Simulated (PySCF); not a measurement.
Ligand exchange on a metal centre used in film growth or etching (Sc Br-H). All species are isolated molecules in the gas phase.

These are TPSSh-D3(BJ)/def2-TZVP // BP86-D3(BJ)/def2-SVP (PySCF) values and carry that method's errors. All candidates: neutral, multiplicity 1. 

```json
{
 "LUMO": "-3.72 eV",
 "HOMO": "-7.93 eV",
 "dipole_moment": "0.01 D"
}
```

Question: Identify which member has these values.
(A) [Sc(H)3]
(B) [Sc(Br)2(H)]
(C) [Sc(Br)3]

Answer: C, [Sc(Br)3]. The others give [Sc(Br)2(H)]: -3.52 eV, -7.66 eV, 0.22 D; [Sc(H)3]: -2.93 eV, -6.94 eV, 0.00 D
